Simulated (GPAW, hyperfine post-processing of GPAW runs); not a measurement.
# MgMn2B2O6: isotropic lines and sites in a paramagnetic 11B spectrum

Calculated values: DFT, revPBE+U, plane-wave PAW, GPAW setups, collinear spin, scalar-relativistic (GPAW), contact and point-dipole shifts scaled to 298 K with Θ = 0 K (a pure Curie law); spin-only moments, above the ordering temperature.

```
Mn Mg O B
1.0
     5.02194    0.00000    0.00000
     2.50854    4.41090    0.00000
     1.76956   -0.52012    5.59279
Mn Mg O B
2 1 6 2
Direct
  0.53664 0.69673 0.35891
  0.99088 0.98654 0.02956
  0.44205 0.27705 0.70558
  0.49752 0.29990 0.34536
  0.74217 0.90770 0.81718
  0.99046 0.36167 0.82143
  0.00323 0.62086 0.25145
  0.20215 0.08315 0.26366
  0.47946 0.64900 0.74355
  0.22846 0.33669 0.28547
  0.74412 0.63784 0.79452
```

11B MAS at 7.05 T (96.3 MHz), 40 kHz, 298 K; contact and dipolar shift alone, no orbital or quadrupolar part; lines under 1.5 % of the strongest are left out. Lines of the NMR spectrum (strongest = 100):

| position (ppm) | intensity |
| --- | --- |
| 1102.7 | 3.3 |
| 1517.9 | 14 |
| 1933.2 | 56 |
| 2348.4 | 100 |
| 2763.7 | 52 |
| 2920.5 | 2.4 |
| 3179.0 | 28 |
| 3335.8 | 6.3 |
| 3594.2 | 49 |
| 3751.1 | 14 |
| 4009.5 | 26 |
| 4166.3 | 21 |
| 4424.8 | 11 |
| 4581.6 | 26 |
| 4840.0 | 3.2 |
| 4996.9 | 13 |
| 5412.1 | 26 |
| 5827.4 | 26 |
| 6242.7 | 16 |
| 6657.9 | 39 |
| 7073.2 | 63 |
| 7488.5 | 62 |
| 7903.7 | 22 |
| 8319.0 | 5.7 |

**Question.** Which lines are isotropic ones rather than spinning sidebands, and which B atoms give them?

Sidebands are spaced by 415 ppm (the spinning rate over the resonance of 96.3 MHz). An isotropic line need not be the tallest: it is the area-weighted centre of its own family of sidebands, and the one that stays put when the rate is changed. Isotropic shifts: 6243 ppm for atom 10 (6 Mn through links of 110 to 117° (4) and 129 to 138° (2)), reduced anisotropy -2998 ppm; 2764 ppm for atom 11 (4 Mn through links of 109° (2) and 125 to 132° (2)), reduced anisotropy 1742 ppm. The families' total areas stand as 1:1; where areas are equal the match rests on the calculation.

Wall times in the study that this comes from, which may hold more runs than are used here (GPAW, SCF, MgMn2B2O6, 11 atoms, k-mesh 5×4×4), all on 4 MPI ranks of Arm Neoverse V1, shared host:

| level | cutoff | runs | wall time |
| --- | --- | --- | --- |
| revPBE+U, spin-polarised | 500 eV | 5 | 2.2 to 2.6 min each |
| revPBE, spin-polarised | 500 eV | 1 | 2.5 min |
| LDA+U, spin-polarised | 500 eV | 1 | 2.2 min |
| revPBE+U, spin-polarised | 650 eV | 1 | 3.1 min |

[Logs are printed without paths, hosts, clocks, repeated set-up lines and the standing remarks that a program may print on its own settings, such as how far it seeks lower states.]

[Hosts, paths, dates, database ids (printed as entryN), source tags and the programs' standing remarks are cut or masked in the printed files.]
